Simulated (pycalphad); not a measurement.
## Effect of Ta content in Al-Ta

Source of the numbers: pycalphad with the COST 507 light-alloy database (1999); pressure 1 atm. The data set is of 1999 and partly superseded. Amounts are mole fractions of atoms.

**Question.** One of these alloys has its liquidus at 1364 K, its solidus at 934 K, and holds fcc 0.98, AL3M_D022 0.02 at 650 K. Which?
A) Al-4.885Ta (wt.%)
B) Al-3.702Ta (wt.%)
C) Al-1.261Ta (wt.%)
D) Al-2.494Ta (wt.%)

**Answer.** B, Al-3.702Ta (wt.%). The others: Al-1.261Ta (wt.%), liquidus 1225, solidus 934; Al-2.494Ta (wt.%), liquidus 1310, solidus 934; Al-4.885Ta (wt.%), liquidus 1405, solidus 934

Database names, with the compositions (at.%) that they take in these runs: AL3M_D022: Al 75 Ta 25.
